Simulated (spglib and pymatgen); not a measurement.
## Sr2ScBiO6: one structure

The cell below is in an arbitrary setting: basis, origin, orientation and order of atoms are not standard.

```cif
data_BiO6ScSr2
_chemical_formula_sum 'Bi1 O6 Sc1 Sr2'
_space_group_name_H-M_alt 'P 1'
_space_group_IT_number 1
_cell_length_a 14.46434
_cell_length_b 10.22784
_cell_length_c 10.22783
_cell_angle_alpha 33.557
_cell_angle_beta 19.471
_cell_angle_gamma 19.471
loop_
_space_group_symop_operation_xyz
  'x, y, z'
loop_
_atom_site_label
_atom_site_type_symbol
_atom_site_fract_x
_atom_site_fract_y
_atom_site_fract_z
_atom_site_occupancy
Bi1 Bi 0.23493 0.69431 0.28320 1
O1 O 0.48641 0.19135 0.28320 1
O2 O 0.48641 0.69431 0.78024 1
O3 O 0.98345 0.19727 0.28320 1
O4 O 0.98345 0.69431 0.78616 1
O5 O 0.48049 0.19727 0.78616 1
O6 O 0.98937 0.19135 0.78024 1
Sc1 Sc 0.73493 0.69431 0.28320 1
Sr1 Sr 0.98493 0.69431 0.28320 1
Sr2 Sr 0.48493 0.69431 0.28320 1
```

Question: What is the symmetry of this crystal? Give space group, standard cell and sites.

Answer: Cubic, point group m-3m, Pearson symbol cF40; the primitive cell holds 10 atoms. Sites, in one of the equivalent choices of origin:

Space group Fm-3m (No. 225); a = b = c = 8.351 Å, α = β = γ = 90.00°

```
atom  site  symmetry       x       y       z
----  ----  --------  ------  ------  ------
Sr      8c      -43m  0.2500  0.2500  0.2500
Sc      4b      m-3m  0.5000  0.5000  0.5000
Bi      4a      m-3m  0.0000  0.0000  0.0000
O      24e      4m.m  0.0000  0.0000  0.2515
```

Structure: Materials Project mp-1208736, relaxed with DFT. Analysis: spglib and pymatgen, 0.01 Å.
